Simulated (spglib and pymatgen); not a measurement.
## Mo$_{2}$N in R-3m

Space group R-3m, hexagonal axes (No. 166); a = 2.882 Å, b = 2.882 Å, c = 15.006 Å, α = 90.00°, β = 90.00°, γ = 120.00°

```csv
atom,site,symmetry,x,y,z
Mo,6c,3m,0.0000,0.0000,0.2429
N,3a,-3m,0.0000,0.0000,0.0000
```

Q: Expand the sites to the full conventional cell.

A: 9 atoms, in fractional coordinates:

| atom | x | y | z |
|---|---|---|---|
| Mo | 0.0000 | 0.0000 | 0.2429 |
| Mo | 0.0000 | 0.0000 | 0.7571 |
| Mo | 0.3333 | 0.6667 | 0.4238 |
| Mo | 0.3333 | 0.6667 | 0.9096 |
| Mo | 0.6667 | 0.3333 | 0.0904 |
| Mo | 0.6667 | 0.3333 | 0.5762 |
| N | 0.0000 | 0.0000 | 0.0000 |
| N | 0.3333 | 0.6667 | 0.6667 |
| N | 0.6667 | 0.3333 | 0.3333 |

The structure is the DFT-relaxed one (GGA, GGA+U or r2SCAN) of Materials Project entry mp-1221525. Worked out with spglib and pymatgen to 0.01 Å.
